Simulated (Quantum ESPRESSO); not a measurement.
A self-consistent single point of PdIn (P4mm, 2 atoms in the cell) with Quantum ESPRESSO.

Level of theory: PBE, GBRV 1.5 ultrasoft (PBE) pseudopotentials (plane waves; Quantum ESPRESSO).

```
PdIn
1.0
    3.25975     0.00000     0.00000
    0.00000     3.25975     0.00000
    0.00000     0.00000     3.25975
In Pd
1 1
Direct
  0.50000   0.50000   0.51534
  0.00000   0.00000   0.00000
```

Reference input (self-consistent single point, DFT, PBE, plane waves, GBRV 1.5 ultrasoft (PBE) pseudopotentials): ecutwfc = 40 Ry; ecutrho = 320 Ry; occupations = smearing; smearing = gaussian; degauss = 0.0073499 Ry; potentials = {In: in_pbe_v1.4.uspp.F.UPF, Pd: pd_pbe_v1.4.uspp.F.UPF}; K_POINTS = automatic 7 7 7 0 0 0; conv_thr = 1e-10 Ry; mixing_beta = 0.7. This run's input differs from it in these lines:

```diff
@@ -17,3 +17,3 @@
     smearing = 'gaussian'
-    degauss = 0.0073499
+    degauss = 0.02205
 /
@@ -30,3 +30,3 @@
 K_POINTS {automatic}
-7 7 7  0 0 0
+20 20 20  0 0 0
 CELL_PARAMETERS {angstrom}
```

Log, with long lists cut:

```
     Message from routine setup:
     using ibrav=0 with symmetry is DISCOURAGED, use correct ibrav instead
     G-vector sticks info
     --------------------
     sticks:   dense  smooth     PW     G-vecs:    dense   smooth      PW
     Sum         973     489    149                22647     8025    1419

     bravais-lattice index     =            0
   [... lines left out ...]

   -33.8354 -33.8298 -33.8145   1.7160   1.7933   1.8720   1.9017   1.9060
     8.7870  12.5044  13.0204  13.3341  13.6514  13.8974  17.3541  19.0880
    22.8695  25.0634  28.6421

     occupation numbers
     1.0000   1.0000   1.0000   1.0000   1.0000   1.0000   1.0000   1.0000
     1.0000   1.0000   1.0000   1.0000   1.0000   1.0000   0.0002   0.0000
     0.0000   0.0000   0.0000

          k =-0.1000 0.3000 0.2500 (  1002 PWs)   bands (ev):

   -33.8354 -33.8288 -33.8156   1.7159   1.7936   1.8717   1.9016   1.9058
     8.7872  12.5059  13.0202  13.3355  13.6490  13.8987  17.3533  19.0871
    22.8697  25.0592  28.7065

     occupation numbers
     1.0000   1.0000   1.0000   1.0000   1.0000   1.0000   1.0000   1.0000
     1.0000   1.0000   1.0000   1.0000   1.0000   1.0000   0.0002   0.0000
     0.0000   0.0000   0.0000

   [... 201 blocks of this kind left out ...]

     the Fermi energy is    16.5996 ev

!    total energy              =    -332.25039297 Ry
     estimated scf accuracy    <          3.1E-11 Ry
     smearing contrib. (-TS)   =      -0.00229420 Ry
     internal energy E=F+TS    =    -332.24809877 Ry

     The total energy is F=E-TS. E is the sum of the following terms:
     one-electron contribution =     -78.39536468 Ry
     hartree contribution      =      65.36646795 Ry
     xc contribution           =     -69.34204949 Ry
     ewald contribution        =    -249.87715254 Ry

     convergence has been achieved in  11 iterations

     negative rho (up, down):  8.164E-02 0.000E+00

     Forces acting on atoms (cartesian axes, Ry/au):

     atom    1 type  1   force =     0.00000000    0.00000000   -0.00851865
     atom    2 type  2   force =     0.00000000    0.00000000    0.00851865

     Total force =     0.012047     Total SCF correction =     0.000005

     negative rho (up, down):  8.164E-02 0.000E+00
          total   stress  (Ry/bohr**3)                   (kbar)     P=       43.15
   0.00029579   0.00000000   0.00000000           43.51        0.00        0.00
   0.00000000   0.00029579   0.00000000            0.00       43.51        0.00
   0.00000000   0.00000000   0.00028833            0.00        0.00       42.41

   JOB DONE.
```

The run converged in 11 iterations. Against the reference run the free energy falls by 1.1 meV/atom, the pressure moves little (4.39 to 4.31 GPa) and the largest force hardly changes (0.217 to 0.219 eV/Å).

The starting cell has typed, rounded lattice constants, without a prior relaxation at this level. Its lattice was rescaled by up to half a per cent. One atom was moved a little off its site on purpose. Spin polarisation is off. With a pressure of about 4 GPa the cell is away from its equilibrium volume at this level.

Cost on one core of a shared machine: roughly 3 min.
